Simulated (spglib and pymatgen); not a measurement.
The cell below is in an arbitrary setting: basis, origin, orientation and order of atoms are not standard.

```yaml
crystal:
  lattice:
    - [-7.74659, 0.00000, 7.97393]
    - [-3.87330, -3.87330, 11.96090]
    - [-3.87330, 3.87330, 3.98696]
  atoms:
    - { symbol: Nd, position: [0.92129, 0.60339, 0.99691] }
    - { symbol: Nd, position: [0.42129, 0.10339, 0.49691] }
    - { symbol: Ni, position: [0.41973, 0.32717, 0.99847] }
    - { symbol: Ni, position: [0.92285, 0.37961, 0.49535] }
    - { symbol: Ni, position: [0.86729, 0.15739, 0.27313] }
    - { symbol: Ni, position: [0.47529, 0.54939, 0.22069] }
    - { symbol: Ni, position: [0.08951, 0.65739, 0.32869] }
    - { symbol: Ni, position: [0.19751, 0.82717, 0.94291] }
    - { symbol: Ni, position: [0.25307, 0.04939, 0.16513] }
    - { symbol: Ni, position: [0.14507, 0.87961, 0.55091] }
    - { symbol: Sn, position: [0.64685, 0.69487, 0.77135] }
    - { symbol: Sn, position: [0.69573, 0.01191, 0.72247] }
    - { symbol: Sn, position: [0.51277, 0.51191, 0.58839] }
    - { symbol: Sn, position: [0.82981, 0.19487, 0.90543] }
```

Task: Find the space group, the conventional cell and the occupied Wyckoff positions.

Result: Tetragonal, point group 4/mmm, Pearson symbol tI28; the primitive cell holds 14 atoms. Sites, in one of the equivalent choices of origin:

Space group I4/mcm (No. 140); a = 7.747 Å, b = 7.747 Å, c = 7.974 Å, α = 90.00°, β = 90.00°, γ = 90.00°

```csv
atom,site,symmetry,x,y,z
Nd,4a,422,0.0000,0.0000,0.2500
Ni,16l,..m,0.1389,0.3611,0.1651
Sn,8h,m.2m,0.3415,0.1585,0.0000
```

The structure is the DFT-relaxed one (GGA, GGA+U or r2SCAN) of Materials Project entry mp-1104209. By spglib and pymatgen, symprec 0.01 Å.
